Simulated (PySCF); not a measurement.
(Z)-1-bromo-1,2-difluoroprop-1-ene (C₃H₃BrF₂), SMILES C/C(F)=C(\F)Br. Atoms are numbered in the order given.

```xyz
9

C     -0.1780    -2.8013     0.0000
C      0.2873    -1.3886     0.0000
F      1.6183    -1.2302     0.0000
C     -0.4957    -0.3025     0.0000
F     -1.8246    -0.4130     0.0000
Br     0.1439     1.4642     0.0000
H      0.2056    -3.3282    -0.8896
H      0.2056    -3.3282     0.8896
H     -1.2739    -2.8496     0.0000
```

Geometry optimised at B3LYP-D3(BJ)/def2-SVP.

Calculation: HF/def2-TZVP (PySCF).

Gas-phase values at a fixed geometry.

| Quantity | Value |
|---|---|
| total energy | -2886.72809 hartree |
| point group | Cs |
| highest occupied level | -9.81 eV |
| lowest empty level | 3.76 eV |
| orbital gap | 13.57 eV |
| dipole moment | 1.88 D |
| quadrupole, principal values (traceless, Buckingham form, about the centre of nuclear charge) | -8.18, -1.50, 9.67 D·Å |
| mean static polarisability | 55.2 bohr³ (8.19 Å³) |
| polarisability, principal values | 38.7, 48.0, 79.1 bohr³ |
